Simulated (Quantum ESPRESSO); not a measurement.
**Convergence test for Cr₂Te₃ (C2/m, 10 atoms in the cell)**

```
CELL_PARAMETERS angstrom
      8.53745    -2.12283     0.00000
      8.53745     2.12283     0.00000
     -1.93755     0.00000     7.87050
ATOMIC_POSITIONS crystal
  Cr 0.09050 0.09050 0.79460
  Cr 0.90950 0.90950 0.20540
  Cr 0.65870 0.65870 0.31400
  Cr 0.34130 0.34130 0.68600
  Te 0.16450 0.16450 0.10980
  Te 0.83550 0.83550 0.89020
  Te 0.17330 0.17330 0.56320
  Te 0.82670 0.82670 0.43680
  Te 0.49590 0.49590 0.25660
  Te 0.50410 0.50410 0.74340
```
Moments meant for the start (each program seeds them in its own way; μB, in the order of the atoms Cr Cr Cr Cr Te Te Te Te Te Te): 3.0 3.0 3.0 3.0 0.0 0.0 0.0 0.0 0.0 0.0.

Method: PBEsol, GBRV 1.5 ultrasoft (PBESOL) pseudopotentials (plane waves; Quantum ESPRESSO 7.5).

The starting cell was generated: these elements placed on a structure prototype, without a prior relaxation; it need not be a known phase or ordering of this composition. The magnetic order is the one reached from the typed start; others were not searched systematically. Without a gap this mesh is coarse (it stands for a supercell whose shortest vector is 16 Å).

Held fixed: occupations = smearing; smearing = fermi-dirac; degauss = 0.0073499 Ry; nspin = 2; potentials = {Cr: cr_pbesol_v1.5.uspp.F.UPF, Te: te_pbesol_v1.uspp.F.UPF}; K_POINTS = automatic 4 4 2 0 0 0; conv_thr = 1e-09 Ry; mixing_beta = 0.3. Moved along with it: ecutrho.

ΔF is the free energy per atom less that of the last row (50 Ry).

```csv
ecutwfc,ΔF (meV/atom),pressure (GPa),largest force (eV/Å),size of the net moment (μB/atom),plane waves,iterations,rough core time (s)
20 Ry,4143.0,-112.16,0.575,1.20,2924,21,400
25 Ry,635.9,-25.91,0.573,1.20,4098,23,500
30 Ry,69.3,-5.98,0.585,1.20,5367,23,800
50 Ry,0.00,-2.19,0.579,1.20,11524,22,2000
```

Energy within 5 meV/atom of the last row: only the last setting itself: the one before it still differs by 69 meV/atom, so the series does not show convergence to this tolerance.

Size of the net moment within 0.01 μB/atom of the last row: from ecutwfc = 20 Ry on, the coarsest one. The value it settles on is 1.20 μB/atom at this level of theory and with the other settings as held.
